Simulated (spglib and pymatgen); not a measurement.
Simulated powder pattern, Cu Kα1, λ = 1.54056 Å (kinematic, ideal powder, no thermal factors, no anomalous dispersion; the 14 strongest lines at most, above 1 %, up to 2θ = 90°):

```csv
2θ (°),I/Imax (%)
13.84,25
23.55,23
27.88,38
30.83,49
35.03,100
42.05,9.5
45.91,35
54.07,41
54.57,23
56.33,17
66.95,11
74.01,8.9
76.61,12
77.85,19
```

### Question
Pick the candidate that matches the pattern.
(A) Ca(PRh)2, I4/mmm (No. 139), a = b = 4.0156 Å, c = 9.6674 Å, α = β = γ = 90.00°
(B) Ba(PRh)2, I4/mmm (No. 139), a = b = 3.9501 Å, c = 12.7909 Å, α = β = γ = 90.00°
(C) Eu(PRh)2, I4/mmm (No. 139), a = b = 4.0219 Å, c = 9.9119 Å, α = β = γ = 90.00°
(D) Ba(GeRh)2, I4/mmm (No. 139), a = b = 4.1849 Å, c = 12.3285 Å, α = β = γ = 90.00°

### Answer
B, Ba(PRh)2, I4/mmm (No. 139), a = b = 3.9501 Å, c = 12.7909 Å, α = β = γ = 90.00°

Other candidates: Ca(PRh)2, DFT-relaxed, Materials Project mp-8580; Ba(GeRh)2, DFT-relaxed, Materials Project mp-10698; Eu(PRh)2, DFT-relaxed, Materials Project mp-8582.

Structure: Materials Project mp-8583, relaxed with DFT. Analysis: spglib and pymatgen, 0.01 Å.
